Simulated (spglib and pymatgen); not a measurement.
Simulated powder pattern, Fe Kα, λ = 1.93735 Å (kinematic, ideal powder, no thermal factors, no anomalous dispersion; the 14 strongest lines at most, above 1 %, up to 2θ = 90°):

```csv
2θ (°),I/Imax (%)
20.16,17
31.42,99
31.44,100
35.80,22
36.37,24
37.17,21
51.96,33
52.56,33
52.97,16
53.01,16
61.61,14
62.37,15
62.39,14
63.44,14
```

Question: Which structure gives this pattern?
A. CuI, P4/nmm, origin choice 1 (No. 129), a = b = 4.0902 Å, c = 6.5515 Å, α = β = γ = 90.00°
B. GaSe, R3m, hexagonal axes (No. 160), a = b = 3.7742 Å, c = 26.1141 Å, α = β = 90.00°, γ = 120.00°
C. GaSb, F-43m (No. 216), a = b = c = 6.1372 Å, α = β = γ = 90.00°
D. GaI3, P2₁/c (No. 14), a = 9.7961 Å, b = 6.3038 Å, c = 12.1566 Å, α = γ = 90.00°, β = 108.11°

Answer: D, GaI3, P2₁/c (No. 14), a = 9.7961 Å, b = 6.3038 Å, c = 12.1566 Å, α = γ = 90.00°, β = 108.11°

Other candidates: CuI, DFT-relaxed, Materials Project mp-22863; GaSb, DFT-relaxed, Materials Project mp-1156; GaSe, DFT-relaxed, Materials Project mp-11342.

The structure is the DFT-relaxed one (GGA, GGA+U or r2SCAN) of Materials Project entry mp-30954. (spglib and pymatgen; tolerance 0.01 Å.)
